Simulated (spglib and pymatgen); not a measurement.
This cell was written in a non-standard basis with a shifted origin.

```cif
data_Ag2Fe4Mo6O24
_chemical_formula_sum 'Ag2 Fe4 Mo6 O24'
_space_group_name_H-M_alt 'P 1'
_space_group_IT_number 1
_cell_length_a 14.83541
_cell_length_b 10.65095
_cell_length_c 12.63800
_cell_angle_alpha 74.752
_cell_angle_beta 28.199
_cell_angle_gamma 97.653
loop_
_space_group_symop_operation_xyz
  'x, y, z'
loop_
_atom_site_label
_atom_site_type_symbol
_atom_site_fract_x
_atom_site_fract_y
_atom_site_fract_z
_atom_site_occupancy
Ag1 Ag 0.72848 0.49844 0.00543 1
Ag2 Ag 0.63288 0.21364 0.69103 1
Fe1 Fe 0.53048 0.53184 0.50533 1
Fe2 Fe 0.83088 0.18024 0.19113 1
Fe3 Fe 0.57598 0.97564 0.06383 1
Fe4 Fe 0.78538 0.73644 0.63263 1
Mo1 Mo 0.19228 0.47024 0.48363 1
Mo2 Mo 0.29778 0.75644 0.04353 1
Mo3 Mo 0.21788 0.68534 0.76203 1
Mo4 Mo 0.16908 0.24184 0.21283 1
Mo5 Mo 0.14348 0.02674 0.93443 1
Mo6 Mo 0.06358 0.95564 0.65293 1
O1 O 0.60208 0.02424 0.61333 1
O2 O 0.30208 0.15034 0.46473 1
O3 O 0.19158 0.49344 0.82713 1
O4 O 0.57098 0.59854 0.03073 1
O5 O 0.46528 0.43954 0.96073 1
O6 O 0.79038 0.11354 0.66573 1
O7 O 0.36158 0.82734 0.45713 1
O8 O 0.49168 0.87774 0.53573 1
O9 O 0.05498 0.72734 0.38623 1
O10 O 0.30638 0.98474 0.31023 1
O11 O 0.48328 0.72324 0.93123 1
O12 O 0.22998 0.66634 0.42553 1
O13 O 0.05928 0.56174 0.23173 1
O14 O 0.87808 0.98884 0.76523 1
O15 O 0.06498 0.33164 0.76583 1
O16 O 0.13138 0.04574 0.27093 1
O17 O 0.89608 0.27254 0.73573 1
O18 O 0.16978 0.21864 0.86933 1
O19 O 0.52748 0.17084 0.47643 1
O20 O 0.83388 0.54124 0.22003 1
O21 O 0.75928 0.68784 0.08313 1
O22 O 0.99978 0.88474 0.23933 1
O23 O 0.29638 0.38044 0.93063 1
O24 O 0.86968 0.83434 0.16073 1
```

Task: What is the symmetry of this crystal? Give space group, standard cell and sites.

Result: Triclinic, point group -1, Pearson symbol aP36; the primitive cell holds 36 atoms. Sites, in one of the equivalent choices of origin:

Space group P-1 (No. 2); a = 7.024 Å, b = 7.063 Å, c = 11.303 Å, α = 83.55°, β = 80.85°, γ = 81.76°

| atom | site | symmetry | x | y | z |
|---|---|---|---|---|---|
| Fe | 2i | 1 | 0.1740 | 0.8173 | 0.5069 |
| Fe | 2i | 1 | 0.2243 | 0.2305 | 0.8891 |
| Ag | 2i | 1 | 0.4054 | 0.1526 | 0.2050 |
| Mo | 2i | 1 | 0.2921 | 0.2803 | 0.5490 |
| Mo | 2i | 1 | 0.8974 | 0.2388 | 0.1470 |
| Mo | 2i | 1 | 0.2833 | 0.7128 | 0.1876 |
| O | 2i | 1 | 0.4970 | 0.7836 | 0.0877 |
| O | 2i | 1 | 0.2107 | 0.5202 | 0.5015 |
| O | 2i | 1 | 0.5320 | 0.2102 | 0.4750 |
| O | 2i | 1 | 0.2468 | 0.8547 | 0.3135 |
| O | 2i | 1 | 0.0646 | 0.7528 | 0.1144 |
| O | 2i | 1 | 0.1478 | 0.1847 | 0.0728 |
| O | 2i | 1 | 0.7390 | 0.0631 | 0.1266 |
| O | 2i | 1 | 0.2904 | 0.2611 | 0.7102 |
| O | 2i | 1 | 0.1265 | 0.1272 | 0.5102 |
| O | 2i | 1 | 0.3271 | 0.4678 | 0.2379 |
| O | 2i | 1 | 0.7989 | 0.4806 | 0.1029 |
| O | 2i | 1 | 0.9087 | 0.2225 | 0.3019 |

The structure is the DFT-relaxed one (GGA, GGA+U or r2SCAN) of Materials Project entry mp-560130. (spglib and pymatgen; tolerance 0.01 Å.)
